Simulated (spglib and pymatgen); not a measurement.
**Sc$_{2}$Ge$_{2}$O$_{7}$ structure problem**

```cif
data_Ge16O56Sc16
_chemical_formula_sum 'Sc16 Ge16 O56'
_space_group_name_H-M_alt 'Fd-3m :1'
_space_group_IT_number 227
_space_group_name_Hall 'F 4d 2 3 -1d'
_cell_length_a 9.62380
_cell_length_b 9.62380
_cell_length_c 9.62380
_cell_angle_alpha 90.000
_cell_angle_beta 90.000
_cell_angle_gamma 90.000
loop_
_atom_site_label
_atom_site_type_symbol
_atom_site_symmetry_multiplicity
_atom_site_Wyckoff_symbol
_atom_site_fract_x
_atom_site_fract_y
_atom_site_fract_z
_atom_site_occupancy
Sc1 Sc 16 c 0.12500 0.12500 0.12500 1
Ge1 Ge 16 d 0.62500 0.62500 0.62500 1
O1 O 8 a 0.00000 0.00000 0.00000 1
O2 O 48 f 0.00000 0.00000 0.29308 1
```

Q: Treat the ions as point charges Sc +3, Ge +4, O -2: what are the Madelung potentials and the lattice sum per formula unit?

A: Ewald energy -463.56 eV per Sc2Ge2O7 (-44727 kJ/mol). Potentials: Sc (16c) -33.05 V, Ge (16d) -47.21 V, O (8a) 24.04 V, O (48f) 25.25 V (zero of potential: the cell average). This is the point-charge term alone, without repulsion, polarisation or covalency.

The structure is the DFT-relaxed one (GGA, GGA+U or r2SCAN) of Materials Project entry mp-757450. By spglib and pymatgen, symprec 0.01 Å.
